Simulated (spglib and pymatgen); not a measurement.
Space group Pmc2₁ (No. 26); a = 3.713 Å, b = 6.960 Å, c = 5.771 Å, α = β = γ = 90.00°

```tsv
atom	site	symmetry	x	y	z
Mn	2b	m..	0.5000	0.0675	0.9675
Mn	2a	m..	0.0000	0.4409	0.0228
Co	2b	m..	0.5000	0.3178	0.3481
Co	2a	m..	0.0000	0.1974	0.6652
Si	2b	m..	0.5000	0.6264	0.2338
Ge	2a	m..	0.0000	0.1300	0.2625
```

**Question.** What layers does a cut along (001) meet, and what is the surface unit cell?

**Answer.** Surface mesh 3.713 Å × 6.960 Å, angle 90.0°, area 25.84 Å². The stacking repeats (up to a lateral shift) every 5.771 Å. Layers (atoms within 0.1 Å grouped), per mesh:

| layer | height (Å) | atoms | gap to next (Å) |
|---|---|---|---|
| 1 | 0.00 | Co | 0.40 |
| 2 | 0.40 | Si | 0.17 |
| 3 | 0.56 | Ge | 0.49 |
| 4 | 1.06 | Co | 0.69 |
| 5 | 1.74 | Mn | 0.32 |
| 6 | 2.06 | Mn | 0.82 |
| 7 | 2.89 | Co | 0.40 |
| 8 | 3.28 | Si | 0.17 |
| 9 | 3.45 | Ge | 0.49 |
| 10 | 3.94 | Co | 0.69 |
| 11 | 4.63 | Mn | 0.32 |
| 12 | 4.95 | Mn | 0.82 |

Structure: Materials Project mp-1222109, relaxed with DFT. Analysis: spglib and pymatgen, 0.01 Å.
